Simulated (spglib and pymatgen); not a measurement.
A powder of MgH$_{12}$SO$_{9}$ is trigonal.

Simulated powder pattern, Cu Kα, λ = 1.54184 Å (kinematic, ideal powder, no thermal factors, no anomalous dispersion; the 18 strongest lines at most, above 1 %, up to 2θ = 90°):

| 2θ (°) | I/Imax (%) |
|---|---|
| 15.08 | 17 |
| 20.08 | 91 |
| 22.61 | 100 |
| 25.21 | 7.5 |
| 29.24 | 42 |
| 30.42 | 44 |
| 32.44 | 81 |
| 35.73 | 12 |
| 36.73 | 48 |
| 43.75 | 13 |
| 46.18 | 9.6 |
| 47.17 | 25 |
| 50.83 | 42 |
| 51.00 | 15 |
| 54.95 | 26 |
| 67.14 | 9.6 |
| 75.69 | 7.4 |
| 78.85 | 7.3 |

**Question.** Assign Miller indices and find the cell.

**Answer.** Centring R, a = 8.8423 Å, b = 8.8423 Å, c = 9.1639 Å, α = 90.00°, β = 90.00°, γ = 120.00°. Lines: 15.08° (1 0 -1 1), 20.08° (1 1 -2 0), 22.61° (0 1 -1 2), 25.21° (0 2 -2 1), 29.24° (0003), 30.42° (2 0 -2 2), 32.44° (2 1 -3 1)+(3 -1 -2 1), 35.73° (1 1 -2 3)+(2 -1 -1 3), 36.73° (3 -2 -1 2)+(1 2 -3 2), 43.75° (4 -3 -1 1)+(1 3 -4 1), 46.18° (0 2 -2 4), 47.17° (4 -1 -3 2)+(3 1 -4 2), 50.83° (2 1 -3 4)+(3 -1 -2 4), 51.00° (4 -2 -2 3)+(2 2 -4 3), 54.95° (1 4 -5 0)+(4 1 -5 0), 67.14° (3 2 -5 4)+(5 -2 -3 4), 75.69° (2 2 -4 6)+(4 -2 -2 6), 78.85° (3 4 -7 2)+(7 -4 -3 2). The structure behind the pattern has space group R3, hexagonal axes (No. 146); the lines alone need not fix it.

Structure: Materials Project mp-23887, relaxed with DFT. Analysis: spglib and pymatgen, 0.01 Å.
